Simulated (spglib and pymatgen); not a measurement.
```cif
data_La8Pd8Sb24
_chemical_formula_sum 'La8 Sb24 Pd8'
_space_group_name_H-M_alt 'Pbcm'
_space_group_IT_number 57
_space_group_name_Hall '-P 2c 2b'
_cell_length_a 13.13921
_cell_length_b 6.41118
_cell_length_c 12.55581
_cell_angle_alpha 90.000
_cell_angle_beta 90.000
_cell_angle_gamma 90.000
loop_
_atom_site_label
_atom_site_type_symbol
_atom_site_symmetry_multiplicity
_atom_site_Wyckoff_symbol
_atom_site_fract_x
_atom_site_fract_y
_atom_site_fract_z
_atom_site_occupancy
La1 La 4 d 0.30930 0.22440 0.25000 1
La2 La 4 c 0.69820 0.25000 0.00000 1
Sb1 Sb 4 d 0.21970 0.73730 0.25000 1
Sb2 Sb 4 c 0.02540 0.75000 0.00000 1
Sb3 Sb 4 d 0.06180 0.07980 0.25000 1
Sb4 Sb 4 c 0.23220 0.25000 0.00000 1
Sb5 Sb 8 e 0.49720 0.48840 0.12120 1
Pd1 Pd 8 e 0.10010 0.45140 0.13360 1
```

Question: Do the factor-group analysis of the Γ-point phonons.

Answer: Point group mmm, 40 atoms in the primitive cell, 120 modes. Γ = 15Ag + 18B1g + 15B2g + 12B3g + 12Au + 15B1u + 18B2u + 15B3u. Acoustic: B1u + B2u + B3u. IR active: 14B1u + 17B2u + 14B3u. Raman active: 15Ag + 18B1g + 15B2g + 12B3g. Silent: 12Au. (Labels as in phonopy's character tables, standard setting.)

Coordinates from mp-1211524 of the Materials Project (computed, not measured). Analysis: spglib and pymatgen, 0.01 Å.
